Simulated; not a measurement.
# Direct or indirect: GePbS2 sheet (Pm)

```
Pb Ge S
1.0
     4.36587    0.00000    0.00000
     0.00000    3.98251    0.00000
     0.00000    0.00000   29.44091
Pb Ge S
1 1 2
Direct
  0.03780 0.00000 0.36504
  0.50110 0.50000 0.27357
  0.13524 0.00000 0.27549
  0.58586 0.50000 0.35496
```

Method: PBE, independent particles, without spin-orbit coupling, line width 0.1 eV (Gaussian). The band structure gives a fundamental gap of 1.34 eV. The spectrum of vertical transitions near the edge:

```csv
E (eV),"absorbance (%), E ∥ x","absorbance (%), E ∥ y"
0.90,0.00,0.00
1.02,0.00,0.00
1.14,0.00,0.00
1.26,0.00,0.00
1.38,0.00,0.00
1.50,0.00,0.00
1.62,0.05,0.01
1.74,1.15,0.24
1.86,4.46,1.85
1.98,6.31,4.25
2.10,5.44,5.78
2.22,5.17,7.24
2.34,6.98,9.19
2.46,9.45,12.24
2.58,7.91,10.44
2.70,6.38,9.47
2.82,7.86,11.15
2.94,10.07,11.66
3.06,13.73,12.71
```

(1) Is the gap direct or indirect, and about where do vertical transitions set in?

## Answers

(1) Indirect, by the band path, whose least direct gap is 1.80 eV. The curves fit this: they stay near zero above 1.34 eV and rise only from about 1.8 eV, though a forbidden direct transition would look alike. Lines are broadened by 0.1 eV, which spreads the edge, and phonons, which would give weak absorption from the fundamental gap up, are left out.

Cells made by substitution are models, which may or may not match a known phase.

Measured cost of the runs behind these results (PBE, GePbS2, 4 atoms, k-mesh 6×7×1, cutoff 420 eV), all on 4 threads of Intel Xeon Platinum 8488C (Sapphire Rapids), shared host:

| run | dense mesh | wall time |
| --- | --- | --- |
| cell relaxation | – | 86 s |
| SCF and bands | – | 24 s |
| SCF and optical response | 12×12×1 | 3.9 min |

[Logs are printed without paths, hosts, clocks, repeated set-up lines and the standing remarks that a program may print on its own settings, such as how far it seeks lower states.]
